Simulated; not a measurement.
Process, species as SMILES: c1ccncc1 + H+ -> c1cc[nH+]cc1
Geometries: B3LYP-D3(BJ)/def2-TZVP minima from the program. Frequencies are from the program. Unstable Hartree-Fock reference: c1ccncc1.

Quantity: proton affinity (enthalpy at 298 K, with B3LYP-D3(BJ) rigid-rotor harmonic-oscillator terms), positive where the reaction releases energy, in eV. Correlated levels leave the core frozen unless marked. No spin-orbit coupling. Non-relativistic. Basis-set limits of correlation are two-point, X^-3; Hartree-Fock from the larger set. [CCSD(T)-MP2]/basis is that difference in the basis named.

```json
[
 {"level": "HF/6-31G*", "program": "unnamed code", "proton affinity (eV)": "9.88"},
 {"level": "BLYP-D3(BJ)/def2-TZVPD", "program": "unnamed code + dftd3", "proton affinity (eV)": "9.69"},
 {"level": "revPBE/def2-TZVPD", "program": "unnamed code", "proton affinity (eV)": "9.72"},
 {"level": "PBE0/STO-3G", "program": "unnamed code", "proton affinity (eV)": "11.33"},
 {"level": "HSE06/def2-TZVPD", "program": "unnamed code", "proton affinity (eV)": "9.71"},
 {"level": "LC-wPBE-D4/def2-TZVPD", "program": "unnamed code + dftd4", "proton affinity (eV)": "9.74"},
 {"level": "B2GP-PLYP-D4/def2-TZVPD", "program": "unnamed code + dftd4", "proton affinity (eV)": "9.62"},
 {"level": "B2PLYP/def2-TZVPD", "program": "unnamed code", "proton affinity (eV)": "9.63"},
 {"level": "CCSD/cc-pVDZ", "program": "unnamed code", "proton affinity (eV)": "9.80"},
 {"level": "RI-MP2/CBS(cc-pVTZ,cc-pVQZ)+[CCSD(T)-MP2]/cc-pVDZ", "program": "unnamed code", "proton affinity (eV)": "9.64"}
]
```
